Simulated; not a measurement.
Computed with r2SCAN-D4/def2-TZVP. No frequencies were computed at this level.

Input for the program:
```yaml
crystal:
  periodic: [false, false, false]
  atoms:
    - { symbol: Si, position_ang: [-2.402177, -0.023626, 0.271055] }
    - { symbol: Ga, position_ang: [-0.063773, -0.113344, -0.859999] }
    - { symbol: Si, position_ang: [2.415359, 0.04127, -0.096717] }
    - { symbol: H, position_ang: [-3.175437, 0.935037, -0.566127] }
    - { symbol: H, position_ang: [-3.012704, -1.34643, -0.037707] }
    - { symbol: H, position_ang: [-2.847553, 0.264556, 1.652999] }
    - { symbol: H, position_ang: [3.072887, 0.081642, 1.229027] }
    - { symbol: H, position_ang: [2.932239, 1.251867, -0.794071] }
    - { symbol: H, position_ang: [3.08116, -1.090974, -0.79846] }
basis:
  gaussian: { orbitals: def2-tzvp }
hamiltonian:
  xc: r2scan
  dispersion: d4
relax:
  max_steps: 150
magnetization:
  spin_polarized: true
  initial_magnetization: 1
```

Output:

```
Functional definition: r2SCAN
1136 factors; their error is unknown
mean field evaluation 1: about -68225.2391 eV, gradient 2.2e1 eV
mean field evaluation 2: about -68222.9576 eV, gradient 3.5e1 eV
mean field evaluation 4: about -68228.1010 eV, gradient 1.5e0 eV
mean field evaluation 8: about -68228.1083 eV, gradient 4.4e-2 eV
mean field evaluation 16: about -68228.0853 eV, gradient 5.4e-4 eV
mean field -68228.08531270 eV, -2507.3358885844 hartree, gradient 2.7e-5 eV, S^2 0.758668; 0 other end points of the search recorded, 0 dependent functions left out
reference -68228.08533250 eV, -2507.3358893120 hartree; 33, 32 occupied and 125, 126 virtual orbitals, 1136 factors
relax step   1: F+E_penalty+E_count = -68228.12549259 eV  Δ(F+E_penalty+E_count) = +0.000e0 eV  max|allowed force component| = 8.811e-1 eV/Å  Δτ_max = 0.0000 Å  (34 SCF iters, accepted)
these checks for a lower state are left out or cut short: starts, cluster_reference, orbital_swaps, neighbouring_geometries, increment
1136 factors; their error is unknown
mean field -68228.29892661 eV, -2507.3437387508 hartree, gradient 2.3e-5 eV, S^2 0.756206; 0 other end points of the search recorded, 0 dependent functions left out
reference -68228.29894610 eV, -2507.3437394671 hartree; 33, 32 occupied and 125, 126 virtual orbitals, 1136 factors
relax step   2: F+E_penalty+E_count = -68228.33926968 eV  Δ(F+E_penalty+E_count) = -2.138e-1 eV  max|allowed force component| = 2.442e-1 eV/Å  Δτ_max = 0.1960 Å  (37 SCF iters, accepted)
these checks for a lower state are left out or cut short: starts, cluster_reference, orbital_swaps, neighbouring_geometries, increment
1136 factors; their error is unknown
mean field evaluation 32: about -68228.3767 eV, gradient 8.8e-4 eV
mean field -68228.37668698 eV, -2507.3465963917 hartree, gradient 2.5e-5 eV, S^2 0.755633; 0 other end points of the search recorded, 0 dependent functions left out
reference -68228.37670608 eV, -2507.3465970936 hartree; 33, 32 occupied and 125, 126 virtual orbitals, 1136 factors
relax step   3: F+E_penalty+E_count = -68228.41842563 eV  Δ(F+E_penalty+E_count) = -7.916e-2 eV  max|allowed force component| = 2.411e-1 eV/Å  Δτ_max = 0.1950 Å  (35 SCF iters, accepted)
these checks for a lower state are left out or cut short: starts, cluster_reference, orbital_swaps, neighbouring_geometries, increment
1136 factors; their error is unknown
mean field -68228.39137812 eV, -2507.3471362811 hartree, gradient 2.2e-5 eV, S^2 0.755695; 0 other end points of the search recorded, 0 dependent functions left out
reference -68228.39139731 eV, -2507.3471369865 hartree; 33, 32 occupied and 125, 126 virtual orbitals, 1136 factors
relax step   4: F+E_penalty+E_count = -68228.43285629 eV  Δ(F+E_penalty+E_count) = -1.443e-2 eV  max|allowed force component| = 1.053e-1 eV/Å  Δτ_max = 0.0470 Å  (34 SCF iters, accepted)
these checks for a lower state are left out or cut short: starts, cluster_reference, orbital_swaps, neighbouring_geometries, increment
1136 factors; their error is unknown
mean field -68228.41710605 eV, -2507.3480817650 hartree, gradient 2.0e-5 eV, S^2 0.755643; 0 other end points of the search recorded, 0 dependent functions left out
reference -68228.41712524 eV, -2507.3480824703 hartree; 33, 32 occupied and 125, 126 virtual orbitals, 1136 factors
relax step   5: F+E_penalty+E_count = -68228.45890573 eV  Δ(F+E_penalty+E_count) = -2.605e-2 eV  max|allowed force component| = 1.394e-1 eV/Å  Δτ_max = 0.2000 Å  (34 SCF iters, accepted)
these checks for a lower state are left out or cut short: starts, cluster_reference, orbital_swaps, neighbouring_geometries, increment
1136 factors; their error is unknown
mean field -68228.42531943 eV, -2507.3483836015 hartree, gradient 1.8e-5 eV, S^2 0.755734; 0 other end points of the search recorded, 0 dependent functions left out
reference -68228.42533856 eV, -2507.3483843045 hartree; 33, 32 occupied and 125, 126 virtual orbitals, 1136 factors
relax step   6: F+E_penalty+E_count = -68228.46762125 eV  Δ(F+E_penalty+E_count) = -8.716e-3 eV  max|allowed force component| = 2.431e-1 eV/Å  Δτ_max = 0.1951 Å  (34 SCF iters, accepted)
these checks for a lower state are left out or cut short: starts, cluster_reference, orbital_swaps, neighbouring_geometries, increment
1136 factors; their error is unknown
mean field -68228.43149871 eV, -2507.3486106858 hartree, gradient 7.8e-5 eV, S^2 0.755679; 0 other end points of the search recorded, 0 dependent functions left out
reference -68228.43151781 eV, -2507.3486113876 hartree; 33, 32 occupied and 125, 126 virtual orbitals, 1136 factors
relax step   7: F+E_penalty+E_count = -68228.47384966 eV  Δ(F+E_penalty+E_count) = -6.228e-3 eV  max|allowed force component| = 3.461e-2 eV/Å  Δτ_max = 0.0216 Å  (32 SCF iters, accepted)
these checks for a lower state are left out or cut short: starts, cluster_reference, orbital_swaps, neighbouring_geometries, increment
1136 factors; their error is unknown
mean field evaluation 64: about -68228.4315 eV, gradient 7.5e-4 eV
mean field -68228.43145390 eV, -2507.3486090391 hartree, gradient 1.0e-5 eV, S^2 0.755703; 0 other end points of the search recorded, 0 dependent functions left out
reference -68228.43147300 eV, -2507.3486097410 hartree; 33, 32 occupied and 125, 126 virtual orbitals, 1136 factors
relax step   8: F+E_penalty+E_count = -68228.47380068 eV  Δ(F+E_penalty+E_count) = +4.898e-5 eV  max|allowed force component| = 3.791e-2 eV/Å  Δτ_max = 0.0139 Å  (31 SCF iters, rejected (line search))
these checks for a lower state are left out or cut short: starts, cluster_reference, orbital_swaps, neighbouring_geometries, increment
1136 factors; their error is unknown
mean field -68228.43187471 eV, -2507.3486245036 hartree, gradient 2.3e-5 eV, S^2 0.755695; 0 other end points of the search recorded, 0 dependent functions left out
reference -68228.43189380 eV, -2507.3486252052 hartree; 33, 32 occupied and 125, 126 virtual orbitals, 1136 factors
relax step   9: F+E_penalty+E_count = -68228.47425526 eV  Δ(F+E_penalty+E_count) = -4.056e-4 eV  max|allowed force component| = 9.848e-3 eV/Å  Δτ_max = 0.0067 Å  (30 SCF iters, accepted)
these checks for a lower state are left out or cut short: starts, cluster_reference, orbital_swaps, neighbouring_geometries, increment
1136 factors; their error is unknown
mean field -68228.43224678 eV, -2507.3486381767 hartree, gradient 7.7e-5 eV, S^2 0.755682; 0 other end points of the search recorded, 0 dependent functions left out
reference -68228.43226584 eV, -2507.3486388773 hartree; 33, 32 occupied and 125, 126 virtual orbitals, 1136 factors
relax step  10: F+E_penalty+E_count = -68228.47477120 eV  Δ(F+E_penalty+E_count) = -5.159e-4 eV  max|allowed force component| = 1.167e-2 eV/Å  Δτ_max = 0.0384 Å  (31 SCF iters, accepted)
these checks for a lower state are left out or cut short: starts, cluster_reference, orbital_swaps, neighbouring_geometries, increment
1136 factors; their error is unknown
mean field -68228.43230765 eV, -2507.3486404136 hartree, gradient 7.7e-5 eV, S^2 0.755676; 0 other end points of the search recorded, 0 dependent functions left out
reference -68228.43232670 eV, -2507.3486411138 hartree; 33, 32 occupied and 125, 126 virtual orbitals, 1136 factors
relax step  11: F+E_penalty+E_count = -68228.47488375 eV  Δ(F+E_penalty+E_count) = -1.126e-4 eV  max|allowed force component| = 6.676e-3 eV/Å  Δτ_max = 0.0187 Å  (32 SCF iters, accepted)
1136 factors; their error is unknown
mean field evaluation 96: about -68228.4323 eV, gradient 1.1e-3 eV
mean field -68228.43230765 eV, -2507.3486404136 hartree, gradient 7.7e-5 eV, S^2 0.755676; 2 other end points of the search recorded, 0 dependent functions left out
reference -68228.43232670 eV, -2507.3486411138 hartree; 33, 32 occupied and 125, 126 virtual orbitals, 1136 factors
Total energy: -68228.47490280 eV, -2507.3502057567 hartree
Atom 0 at    -2.186705    -0.037759     0.161292 Å, force    -0.001851     0.000502    -0.000225 eV/Å
Atom 1 at    -0.078703    -0.136852    -1.045738 Å, force    -0.002669    -0.000510    -0.001631 eV/Å
Atom 2 at     2.185487     0.033827    -0.178175 Å, force     0.006676     0.000332     0.000332 eV/Å
Atom 3 at    -3.070090     0.978677    -0.474164 Å, force    -0.001211    -0.000437    -0.001487 eV/Å
Atom 4 at    -2.853124    -1.363280     0.019537 Å, force     0.000161    -0.000109    -0.000230 eV/Å
Atom 5 at    -2.102012     0.276280     1.616434 Å, force     0.001498     0.000864     0.001795 eV/Å
Atom 6 at     2.322990     0.071975     1.305904 Å, force    -0.000986    -0.000584     0.004642 eV/Å
Atom 7 at     2.784694     1.285101    -0.722947 Å, force    -0.001501     0.000822    -0.000866 eV/Å
Atom 8 at     2.997464    -1.107971    -0.682142 Å, force    -0.000117    -0.000879    -0.002330 eV/Å
Dipole moment:    -0.002639    -0.005611    -0.035331 e Å
```

Cost: around 90 core-seconds (rough).
